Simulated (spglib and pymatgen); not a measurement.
Space group Fm-3m (No. 225); a = b = c = 10.978 Å, α = β = γ = 90.00°

```json
[
 {"atom": "Rb", "site": "8c", "symmetry": "-43m", "x": "0.2500", "y": "0.2500", "z": "0.2500"},
 {"atom": "Tl", "site": "4a", "symmetry": "m-3m", "x": "0.0000", "y": "0.0000", "z": "0.0000"},
 {"atom": "Cu", "site": "4b", "symmetry": "m-3m", "x": "0.5000", "y": "0.5000", "z": "0.5000"},
 {"atom": "Br", "site": "24e", "symmetry": "4m.m", "x": "0.0000", "y": "0.0000", "z": "0.2630"}
]
```

**Question.** Expand the sites to the full conventional cell.

**Answer.** 40 atoms, in fractional coordinates:

```json
[
 {"atom": "Rb", "x": "0.2500", "y": "0.2500", "z": "0.2500"},
 {"atom": "Rb", "x": "0.2500", "y": "0.2500", "z": "0.7500"},
 {"atom": "Rb", "x": "0.2500", "y": "0.7500", "z": "0.2500"},
 {"atom": "Rb", "x": "0.2500", "y": "0.7500", "z": "0.7500"},
 {"atom": "Rb", "x": "0.7500", "y": "0.2500", "z": "0.2500"},
 {"atom": "Rb", "x": "0.7500", "y": "0.2500", "z": "0.7500"},
 {"atom": "Rb", "x": "0.7500", "y": "0.7500", "z": "0.2500"},
 {"atom": "Rb", "x": "0.7500", "y": "0.7500", "z": "0.7500"},
 {"atom": "Tl", "x": "0.0000", "y": "0.0000", "z": "0.0000"},
 {"atom": "Tl", "x": "0.0000", "y": "0.5000", "z": "0.5000"},
 {"atom": "Tl", "x": "0.5000", "y": "0.0000", "z": "0.5000"},
 {"atom": "Tl", "x": "0.5000", "y": "0.5000", "z": "0.0000"},
 {"atom": "Cu", "x": "0.0000", "y": "0.0000", "z": "0.5000"},
 {"atom": "Cu", "x": "0.0000", "y": "0.5000", "z": "0.0000"},
 {"atom": "Cu", "x": "0.5000", "y": "0.0000", "z": "0.0000"},
 {"atom": "Cu", "x": "0.5000", "y": "0.5000", "z": "0.5000"},
 {"atom": "Br", "x": "0.0000", "y": "0.0000", "z": "0.2630"},
 {"atom": "Br", "x": "0.0000", "y": "0.0000", "z": "0.7370"},
 {"atom": "Br", "x": "0.0000", "y": "0.2370", "z": "0.5000"},
 {"atom": "Br", "x": "0.0000", "y": "0.2630", "z": "0.0000"},
 {"atom": "Br", "x": "0.0000", "y": "0.5000", "z": "0.2370"},
 {"atom": "Br", "x": "0.0000", "y": "0.5000", "z": "0.7630"},
 {"atom": "Br", "x": "0.0000", "y": "0.7370", "z": "0.0000"},
 {"atom": "Br", "x": "0.0000", "y": "0.7630", "z": "0.5000"},
 {"atom": "Br", "x": "0.2370", "y": "0.0000", "z": "0.5000"},
 {"atom": "Br", "x": "0.2370", "y": "0.5000", "z": "0.0000"},
 {"atom": "Br", "x": "0.2630", "y": "0.0000", "z": "0.0000"},
 {"atom": "Br", "x": "0.2630", "y": "0.5000", "z": "0.5000"},
 {"atom": "Br", "x": "0.5000", "y": "0.0000", "z": "0.2370"},
 {"atom": "Br", "x": "0.5000", "y": "0.0000", "z": "0.7630"},
 {"atom": "Br", "x": "0.5000", "y": "0.2370", "z": "0.0000"},
 {"atom": "Br", "x": "0.5000", "y": "0.2630", "z": "0.5000"},
 {"atom": "Br", "x": "0.5000", "y": "0.5000", "z": "0.2630"},
 {"atom": "Br", "x": "0.5000", "y": "0.5000", "z": "0.7370"},
 {"atom": "Br", "x": "0.5000", "y": "0.7370", "z": "0.5000"},
 {"atom": "Br", "x": "0.5000", "y": "0.7630", "z": "0.0000"},
 {"atom": "Br", "x": "0.7370", "y": "0.0000", "z": "0.0000"},
 {"atom": "Br", "x": "0.7370", "y": "0.5000", "z": "0.5000"},
 {"atom": "Br", "x": "0.7630", "y": "0.0000", "z": "0.5000"},
 {"atom": "Br", "x": "0.7630", "y": "0.5000", "z": "0.0000"}
]
```

Structure: Materials Project mp-1111484, relaxed with DFT. (spglib and pymatgen; tolerance 0.01 Å.)
